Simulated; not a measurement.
A run for the program: R-wB97X-V/def2-TZVPPD on CH4S (SMILES CS) with ghost functions, monomers drawn apart or pushed together. Files ending in .json are basis or fitting sets from the Basis Set Exchange.

Input for the program:
```yaml
crystal:
  periodic: [false, false, false]
  atoms:
    - {symbol: C, position_ang: [-1.01660081, -0.46172680, 5.04244600]}
    - {symbol: S, position_ang: [0.46384063, 0.58411876, 4.85818933]}
    - {symbol: H, position_ang: [-0.93360273, -1.11231654, 5.91026743]}
    - {symbol: H, position_ang: [-1.85250946, 0.21970880, 5.19126032]}
    - {symbol: H, position_ang: [-1.19348561, -1.04721952, 4.14242111]}
    - {symbol: H, position_ang: [1.34445189, -0.40996655, 4.66036739]}
basis:
  gaussian:
    orbitals: def2-TZVPPD.json
    ghost_atoms:
      - {symbol: As, position_ang: [-0.13148518, -0.15400276, -0.13367455]}
      - {symbol: H, position_ang: [-1.11561186, 0.95844031, 0.20072806]}
      - {symbol: H, position_ang: [-0.43260180, -0.05964993, -1.63022545]}
      - {symbol: H, position_ang: [1.03393910, 0.81885468, -0.24129428]}
hamiltonian:
  xc: {name: wB97X-V}
scf: {lower_state_search: off}
```

The head of its log:

```
Functional definition: wB97X-V
[...]
these checks for a lower state are left out or cut short: stability, starts, cluster_reference, orbital_swaps, neighbouring_geometries, increment
integrals: 0.26 GiB planned
1304 factors; their error is unknown
integrals: 0.29 GiB planned
347 factors; integrals over basis functions are off by at most 3.8e-5 eV
mean field: 1.68 GiB planned
mean field evaluation 1: about -11935.0723 eV, gradient 2.4e1 eV
mean field evaluation 2: about -11935.8058 eV, gradient 1.7e1 eV
```

Task: Give the final energy of this run.

Result: -438.6564 hartree.
